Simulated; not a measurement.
**Energy per area of a face: (110) film, 5 layers, bare**

All values below come from PBE (plane waves to 420 eV, PAW).

Against the bulk crystal on the same in-plane k-mesh (and the ending's molecule); atoms relaxed in the symmetry of the start, in-plane lattice held, smallest surface cell. Spin was allowed only where a name says so.

Spin-orbit coupling is left out.

```csv
material,energy per area (J/m²)
InP (zinc blende),0.59
"CdSe (zinc blende, the less common polytype)",0.27
"CdS (zinc blende, the less common polytype)",0.36
"GaN (zinc blende, the less common polytype)",1.71
BN (zinc blende),…
InSb (zinc blende),0.36
"SiC (zinc blende, 3C)",2.93
CdTe (zinc blende),0.20
BAs (zinc blende),…
```

Complete the blanks.


- BN (zinc blende), energy per area (J/m²): 2.79
- BAs (zinc blende), energy per area (J/m²): 1.47
